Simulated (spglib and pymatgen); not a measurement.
A powder of Tb₂Al₃Fe is trigonal.

Simulated powder pattern, Cu Kα, λ = 1.54184 Å (kinematic, ideal powder, no thermal factors, no anomalous dispersion; the 18 strongest lines at most, above 1 %, up to 2θ = 90°):

| 2θ (°) | I/Imax (%) |
|---|---|
| 19.75 | 48 |
| 20.41 | 34 |
| 32.39 | 100 |
| 33.22 | 62 |
| 38.23 | 32 |
| 38.59 | 100 |
| 39.30 | 45 |
| 47.08 | 9.4 |
| 57.78 | 19 |
| 58.31 | 25 |
| 59.88 | 17 |
| 61.94 | 24 |
| 62.45 | 22 |
| 67.82 | 20 |
| 69.75 | 18 |
| 77.64 | 11 |
| 79.01 | 15 |
| 81.30 | 10 |

**Question.** What lattice and cell parameters give these lines?

**Answer.** Centring R, a = b = 5.528 Å, c = 13.055 Å, α = β = 90.00°, γ = 120.00°. Lines: 19.75° (1 0 -1 1), 20.41° (0003), 32.39° (1 1 -2 0), 33.22° (1 0 -1 4), 38.23° (0 2 -2 1), 38.59° (1 1 -2 3), 39.30° (0 1 -1 5), 47.08° (0 2 -2 4), 57.78° (3 0 -3 0), 58.31° (2 1 -3 4), 59.88° (0 1 -1 8), 61.94° (3 0 -3 3)+(0 3 -3 3), 62.45° (1 2 -3 5), 67.82° (2 2 -4 0), 69.75° (2 0 -2 8), 77.64° (1 3 -4 4), 79.01° (1 2 -3 8), 81.30° (3 1 -4 5). The structure behind the pattern has space group R-3m, hexagonal axes (No. 166); the lines alone need not fix it.

Coordinates from mp-1217687 of the Materials Project (computed, not measured). By spglib and pymatgen, symprec 0.01 Å.
